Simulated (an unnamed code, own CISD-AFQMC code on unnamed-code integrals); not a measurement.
HAlFS, SMILES `[F][Al-][SH]` (excited triplet; F–Al–S–H torsion 85°) (charge -1, multiplicity 3). This triplet is an excited state, 1.76 eV above the relaxed singlet at the level frozen-core CCSD(T)/aug-cc-pVTZ // PBE0-D3(BJ)/def2-TZVPD (unnamed code).

Cartesian coordinates (Å):
SMILES: [F][Al-][SH]
```xyz
4

F      2.0607    -0.5434     0.1518
Al     0.8946     0.6014    -0.3468
S     -1.2000     0.4218     0.5152
H     -1.7553    -0.4799    -0.3202
```
Charge -1, spin multiplicity 3.

Frozen-core correlation energies in aug-cc-pVDZ at a geometry from PBE0-D3(BJ)/def2-TZVPD, on an HF energy of -739.58301 Ha (<S^2> = 2.00). Wave-function levels are from the unnamed code, the walk from an own CISD-AFQMC code on the unnamed code integrals (time step 0.005/Ha, trial state from CCSD amplitudes, largest double 0.03).

```json
[
 {"level": "MP2", "correlation energy (mHa)": "-401.5"},
 {"level": "CCSD", "correlation energy (mHa)": "-423.5"},
 {"level": "CCSD(T)", "correlation energy (mHa)": "-436.0"}
]
```

Problem. What correlation energy does phaseless AFQMC give, and where does it lie among these levels?

Solution. -437.2 ± 0.4 mHa (one standard error). AFQMC minus each level: MP2 -35.7 mHa, CCSD -13.7 mHa, CCSD(T) -1.2 mHa.
